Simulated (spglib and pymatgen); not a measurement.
## GdZnGa in P6₃/mmc

```cif
data_Ga2Gd2Zn2
_chemical_formula_sum 'Gd2 Zn2 Ga2'
_space_group_name_H-M_alt 'P63/mmc'
_space_group_IT_number 194
_space_group_name_Hall '-P 6c 2c'
_cell_length_a 4.39427
_cell_length_b 4.39427
_cell_length_c 7.35256
_cell_angle_alpha 90.000
_cell_angle_beta 90.000
_cell_angle_gamma 120.000
loop_
_atom_site_label
_atom_site_type_symbol
_atom_site_symmetry_multiplicity
_atom_site_Wyckoff_symbol
_atom_site_fract_x
_atom_site_fract_y
_atom_site_fract_z
_atom_site_occupancy
Gd1 Gd 2 a 0.00000 0.00000 0.00000 1
Zn1 Zn 2 d 0.66667 0.33333 0.25000 1
Ga1 Ga 2 c 0.33333 0.66667 0.25000 1
```

**Question.** Decompose the zone-centre vibrations into irreducible representations and say which are IR or Raman active.

**Answer.** Point group 6/mmm, 6 atoms in the primitive cell, 18 modes. Γ = 2B1g + 2E2g + 3A2u + B2u + 3E1u + E2u. Acoustic: A2u + E1u. IR active: 2A2u + 2E1u. Raman active: 2E2g. Silent: 2B1g + B2u + E2u. (Labels as in phonopy's character tables, standard setting.)

**Question.** Can this crystal be polar, piezoelectric or chiral, and how many independent tensor components has it?

**Answer.** 
```
Item                                                                                    Value
------------------------  -------------------------------------------------------------------
Point group                                                                             6/mmm
Centre of inversion                                                                       yes
Chiral (Sohncke) group                                                                     no
Spontaneous polarisation                                                            forbidden
Dielectric tensor                                       2 independent; non-zero ε11, ε22, ε33
Piezoelectric tensor                                                                 all zero
Elastic tensor            5 independent; non-zero C11, C12, C13, C22, C23, C33, C44, C55, C66
```

(Cartesian frame: a along x, b in the xy plane; Voigt indices.)

Structure: Materials Project mp-1077244, relaxed with DFT. Analysis: spglib and pymatgen, 0.01 Å.
